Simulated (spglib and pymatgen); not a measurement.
**KNdO2: one structure**

Space group R-3m, hexagonal axes (No. 166); a = b = 3.6222 Å, c = 18.6997 Å, α = β = 90.00°, γ = 120.00°

| atom | site | symmetry | x | y | z |
|---|---|---|---|---|---|
| K | 3a | -3m | 0.0000 | 0.0000 | 0.0000 |
| Nd | 3b | -3m | 0.0000 | 0.0000 | 0.5000 |
| O | 6c | 3m | 0.0000 | 0.0000 | 0.2310 |

**Question.** With the formal charges K +1, Nd +3, O -2, give the electrostatic site potentials and the Ewald energy per formula unit.

**Answer.** Ewald energy -88.60 eV per KNdO2 (-8549 kJ/mol). Potentials: K (3a) -10.93 V, Nd (3b) -28.11 V, O (6c) 20.49 V (zero of potential: the cell average). This is the point-charge term alone, without repulsion, polarisation or covalency.

Structure: Materials Project mp-754158, relaxed with DFT. (spglib and pymatgen; tolerance 0.01 Å.)
